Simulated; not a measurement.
Input file for the program: R-PBE/def2-TZVPPD on PH3 (SMILES P) with ghost functions, monomers drawn apart or pushed together. Files ending in .json are basis or fitting sets from the Basis Set Exchange.

Input for the program:
```yaml
crystal:
  periodic: [false, false, false]
  atoms:
    - {symbol: P, position_ang: [-0.32499989, 0.29509182, 3.84127273]}
    - {symbol: H, position_ang: [-1.51923848, -0.23609639, 3.29478339]}
    - {symbol: H, position_ang: [0.43023427, -0.86908382, 3.55610654]}
    - {symbol: H, position_ang: [-0.63702835, -0.11915271, 5.16423048]}
basis:
  gaussian:
    orbitals: def2-TZVPPD.json
    ghost_atoms:
      - {symbol: C, position_ang: [0.27950918, 0.56271247, -0.10739212]}
      - {symbol: C, position_ang: [-0.06631903, -0.69645624, -0.33206844]}
      - {symbol: H, position_ang: [1.30272828, 0.84346806, 0.10968125]}
      - {symbol: H, position_ang: [-0.44663368, 1.36602526, -0.12676840]}
      - {symbol: H, position_ang: [-1.09076349, -0.97664820, -0.54565741]}
      - {symbol: H, position_ang: [0.66027414, -1.49967108, -0.30907797]}
hamiltonian:
  xc: {name: PBE}
scf: {lower_state_search: off}
```

**Question.** What total energy does the run end on?

**Answer.** -342.9841 hartree.
